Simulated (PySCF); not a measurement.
Gas-phase reaction: 2 C₂H₆ + i-Si₄H₁₀ = 2 ethylsilane + Si₂H₆

Method: PySCF energies plus ideal-gas RRHO corrections (1 bar). † marks an energy on the PBE0/def2-TZVP geometry and frequencies; other levels use their own. MP2 and CCSD(T) freeze the core. 6-31G* has spherical d functions here. All species are closed-shell singlets. B3LYP is the form with VWN-RPA correlation. MP2 isn't extrapolated to the basis-set limit; its ΔH°(298 K) is 26.5 kJ in def2-SVP and 19.6 kJ in def2-TZVPP. CCSD(T) isn't extrapolated to the basis-set limit. The harmonic model lacks anharmonicity and excited electronic states, which grow with temperature; levels with a mode under 35 cm⁻¹ are left out. Internal rotation in C₂H₆, i-Si₄H₁₀, ethylsilane, Si₂H₆ is treated as a harmonic vibration of one conformer, which makes the entropy rough.

```
level               ΔE electronic, kJ  ΔH°(298 K), kJ  ΔS°(298 K), J/K  ΔG°(1400 K), kJ
------------------  -----------------  --------------  ---------------  ---------------
B3LYP/6-31G*                       55              39                4               32
CCSD(T)/def2-SVP†                  47              32                6               22
HF/def2-TZVP†                      25              10                6                0
MP2/def2-SVP†                      42              26                6               17
MP2/def2-TZVPP†                    35              20                6               10
PBE/def2-TZVP†                     62              47                6               37
PBE0/def2-TZVP                     57              42                6               32
r2SCAN/def2-TZVP†                  52              37                6               27
LDA/def2-TZVP†                     53              38                6               28
ωB97M-V/def2-TZVP†                 32              17                6                7
ωB97X-V/def2-TZVP†                 41              26                6               16
```
ΔH° is lowest at HF/def2-TZVP† and highest at PBE/def2-TZVP†. No reference value is set beside these.
